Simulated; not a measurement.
Subject: the formation energy of LaI2 (I4/mmm) from the elements. Reaction: La (P6₃/mmc) + 2 I (Cmce) → LaI2 (I4/mmm). The sign is products less reactants. The value is per atom of the solid.

LaI2 (I4/mmm), 3 atoms in the cell; metallic (partly filled levels) with PBE, k-point mesh 10×10×10 on the run's own vectors.
```cif
data_I2La
_chemical_formula_sum 'La1 I2'
_space_group_name_H-M_alt 'P 1'
_space_group_IT_number 1
_cell_length_a 3.89952
_cell_length_b 3.89952
_cell_length_c 7.40961
_cell_angle_alpha 105.256
_cell_angle_beta 105.256
_cell_angle_gamma 90.000
loop_
_space_group_symop_operation_xyz
  'x, y, z'
loop_
_atom_site_label
_atom_site_type_symbol
_atom_site_fract_x
_atom_site_fract_y
_atom_site_fract_z
_atom_site_occupancy
La1 La 0.00000 0.00000 0.00000 1
I1 I 0.36297 0.36297 0.72593 1
I2 I 0.63703 0.63703 0.27407 1
```

La (P6₃/mmc), 4 atoms in the cell, k-point mesh 18×18×6 on the run's own vectors. Conventional cell: a = b = 3.673 Å, c = 11.797 Å, α = β = 90.00°, γ = 120.00°.

I (Cmce), 4 atoms in the cell, k-point mesh 10×10×4 on the run's own vectors. Conventional cell: a = 7.3477 Å, b = 4.4864 Å, c = 9.6503 Å, α = β = γ = 90.00°.

Computed with an electronic-structure code (plane waves, PAW), the program's default PAW set, cutoff 420 eV, 500 eV for r2SCAN. The structures are at rest with PBE+D3(BJ); other levels are single points on them. Neutral cells; Fermi-Dirac smearing of at most 0.10 eV in the solids, energies taken to zero width. The lattices are those relaxed with PBE+D3(BJ), so at other levels the solids can be strained, which adds to the spread. A dispersion term (D3(BJ), or D4 for r2SCAN) was computed beside these levels and is taken off wherever the name lacks it. The PAW files were made for PBE and serve at the other functionals too. Space groups of crystals are read within 0.01 Å. No zero-point or thermal terms. The runs are scalar-relativistic, without spin-orbit coupling.

Q: Estimate the value that PBE+D3(BJ) returns for this input.

A: -1.46 eV/atom, for La (P6₃/mmc) + 2 I (Cmce) → LaI2 (I4/mmm).

Q: What do the other levels give, and how wide is the spread?

A: 
```json
[
 {"Level": "PBE", "value (eV/atom)": "-1.44", "less PBE+D3(BJ)": "0.02"},
 {"Level": "r2SCAN", "value (eV/atom)": "-1.64", "less PBE+D3(BJ)": "-0.18"}
]
```

The levels shown span 0.20 eV/atom, from r2SCAN (-1.64) to PBE (-1.44).

The program is a code for electronic structure.
